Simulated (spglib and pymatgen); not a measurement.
SnIr structure problem

An unreduced description of a crystal follows.

```xyz
8
Lattice="0.1258 -5.8200 -3.7293 1.7260 -0.8370 3.5033 -5.6597 -3.9467 -0.4313" Properties=species:S:1:pos:R:3 pbc="T T T"
Ir    -2.0802    -6.4614    -1.3596
Ir    -3.0322    -9.1123    -1.5239
Ir    -1.1282    -3.8105    -1.1952
Ir     1.5498    -1.9966     2.4724
Sn    -0.7534    -2.5914     1.1882
Sn     0.2231    -5.8667    -0.0754
Sn    -3.5327    -4.5116    -0.1781
Sn    -4.3834    -7.0562    -2.6437
```

Q: Find the space group, the conventional cell and the occupied Wyckoff positions.

A: Hexagonal, point group 6/mmm, Pearson symbol hP4, NiAs type structure; the primitive cell holds 4 atoms. Sites, in one of the equivalent choices of origin:

Space group P6₃/mmc (No. 194); a = b = 3.994 Å, c = 5.643 Å, α = β = 90.00°, γ = 120.00°

| atom | site | symmetry | x | y | z |
|---|---|---|---|---|---|
| Sn | 2c | -6m2 | 0.3333 | 0.6667 | 0.2500 |
| Ir | 2a | -3m. | 0.0000 | 0.0000 | 0.0000 |

Coordinates from mp-20033 of the Materials Project (computed, not measured). By spglib and pymatgen, symprec 0.01 Å.
